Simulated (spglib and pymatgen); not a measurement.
**PrMn4(CuO4)3: a form to analyse**

```yaml
crystal:
  lattice:
    - [-3.73223, 3.73223, 3.73223]
    - [3.73223, -3.73223, 3.73223]
    - [3.73223, 3.73223, -3.73223]
  atoms:
    - { symbol: Pr, position: [0.00000, 0.00000, 0.00000] }
    - { symbol: Mn, position: [0.50000, 0.50000, 0.50000] }
    - { symbol: Mn, position: [0.00000, 0.00000, 0.50000] }
    - { symbol: Mn, position: [0.50000, 0.00000, 0.00000] }
    - { symbol: Mn, position: [0.00000, 0.50000, 0.00000] }
    - { symbol: Cu, position: [0.00000, 0.50000, 0.50000] }
    - { symbol: Cu, position: [0.50000, 0.00000, 0.50000] }
    - { symbol: Cu, position: [0.50000, 0.50000, 0.00000] }
    - { symbol: O, position: [0.17103, 0.47789, 0.30686] }
    - { symbol: O, position: [0.82897, 0.52211, 0.69314] }
    - { symbol: O, position: [0.17103, 0.86417, 0.69314] }
    - { symbol: O, position: [0.82897, 0.13583, 0.30686] }
    - { symbol: O, position: [0.30686, 0.17103, 0.47789] }
    - { symbol: O, position: [0.69314, 0.82897, 0.52211] }
    - { symbol: O, position: [0.69314, 0.17103, 0.86417] }
    - { symbol: O, position: [0.30686, 0.82897, 0.13583] }
    - { symbol: O, position: [0.47789, 0.30686, 0.17103] }
    - { symbol: O, position: [0.52211, 0.69314, 0.82897] }
    - { symbol: O, position: [0.86417, 0.69314, 0.17103] }
    - { symbol: O, position: [0.13583, 0.30686, 0.82897] }
```

Compute the reciprocal basis b1, b2, b3 (a_i·b_j = 2π δ_ij).

rows in 1/Å:
```
0.0000  0.8417  0.8417
0.8417  0.0000  0.8417
0.8417  0.8417  0.0000
```

Zone volume 1.193 Å⁻³.

Reduce the Γ-centred 6×6×6 Monkhorst–Pack mesh by symmetry and time reversal: how many points are left?

18 of 216.

Which high-symmetry points and path would a band plot use?

One answer among several that fit: the path of Hinuma et al. (seekpath, lattice type cI1): Γ–H, H–N, N–Γ, Γ–P, P–H, P–N.

```json
[
 {"point": "Γ", "k1": "0.0000", "k2": "0.0000", "k3": "0.0000"},
 {"point": "H", "k1": "0.5000", "k2": "-0.5000", "k3": "0.5000"},
 {"point": "N", "k1": "0.0000", "k2": "0.0000", "k3": "0.5000"},
 {"point": "P", "k1": "0.2500", "k2": "0.2500", "k3": "0.2500"}
]
```

Coordinates from mp-559926 of the Materials Project (computed, not measured). By spglib and pymatgen, symprec 0.01 Å.
